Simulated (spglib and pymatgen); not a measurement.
## Sm2As4O9 in P-1

Space group P-1 (No. 2); a = 6.826 Å, b = 7.585 Å, c = 9.614 Å, α = 96.15°, β = 103.98°, γ = 104.49°

| atom | site | symmetry | x | y | z |
|---|---|---|---|---|---|
| Sm | 2i | 1 | 0.7519 | 0.0578 | 0.3804 |
| Sm | 2i | 1 | 0.2783 | 0.4677 | 0.5926 |
| As | 2i | 1 | 0.3219 | 0.2280 | 0.9361 |
| As | 2i | 1 | 0.8234 | 0.2410 | 0.0817 |
| As | 2i | 1 | 0.2513 | 0.0793 | 0.2861 |
| As | 2i | 1 | 0.1916 | 0.6492 | 0.2932 |
| O | 2i | 1 | 0.2756 | 0.2510 | 0.7538 |
| O | 2i | 1 | 0.6828 | 0.0156 | 0.1161 |
| O | 2i | 1 | 0.3952 | 0.6802 | 0.0082 |
| O | 2i | 1 | 0.8691 | 0.3394 | 0.2618 |
| O | 2i | 1 | 0.1569 | 0.1294 | 0.4391 |
| O | 2i | 1 | 0.5041 | 0.2256 | 0.3284 |
| O | 2i | 1 | 0.3726 | 0.5397 | 0.3726 |
| O | 2i | 1 | 0.0915 | 0.6681 | 0.4481 |
| O | 2i | 1 | 0.6331 | 0.1038 | 0.6442 |

### Question
Do the factor-group analysis of the Γ-point phonons.

### Answer
Point group -1, 30 atoms in the primitive cell, 90 modes. Γ = 45Ag + 45Au. Acoustic: 3Au. IR active: 42Au. Raman active: 45Ag. Silent: none. (Labels as in phonopy's character tables, standard setting.)

Structure: Materials Project mp-4794, relaxed with DFT. Analysis: spglib and pymatgen, 0.01 Å.
